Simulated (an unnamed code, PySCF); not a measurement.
Pair of molecules: CH4 (SMILES C) (first 5 atoms) with C3H8O (SMILES CC(C)O); geometry from B3LYP-D3(BJ)/def2-TZVP, rigid monomers moved along the line of their centres of mass till H3···O9 is 2.35 Å.
(charge 0, multiplicity 1):
```csv
atom,x (Å),y (Å),z (Å)
C,-0.0238,0.0860,0.2567
H,0.5508,0.9970,0.4247
H,-0.0284,-0.5165,1.1637
H,-1.0466,0.3504,-0.0104
H,0.4270,-0.4768,-0.5603
C,1.2604,0.7381,3.9321
C,0.0001,-0.0787,4.1825
C,-1.2656,0.6797,3.8297
O,-0.0069,-1.2733,3.3900
H,1.2656,1.6420,4.5448
H,1.3211,1.0286,2.8818
H,2.1564,0.1636,4.1819
H,-0.0387,-0.3565,5.2449
H,-2.1424,0.0535,3.9960
H,-1.2488,0.9758,2.7794
H,-1.3573,1.5772,4.4433
H,0.8062,-1.7605,3.5613
```

Counterpoise-corrected where a basis set is named; no monomer relaxation.

Cores are frozen in the correlated methods.

The values were computed with the unnamed code with Gaussian orbitals; PySCF for the dispersion terms. Each number belongs to the level named beside it.

PBE/def2-TZVPPD gives 1.2 kJ/mol for the interaction energy.

Q: Predict the shift from PBE, with its sign, for: PBE-D3(BJ)/def2-TZVPPD, r2SCAN/def2-TZVPPD, B3LYP/def2-TZVPPD, wB97M-V/def2-TZVPPD, MP2/aug-cc-pVDZ.

A: PBE-D3(BJ)/def2-TZVPPD -5.8; r2SCAN/def2-TZVPPD -2.1; B3LYP/def2-TZVPPD 3.7; wB97M-V/def2-TZVPPD -4.8; MP2/aug-cc-pVDZ -3.0 kJ/mol. 1 of 5 lie above PBE; the widest gap is to PBE-D3(BJ)/def2-TZVPPD.
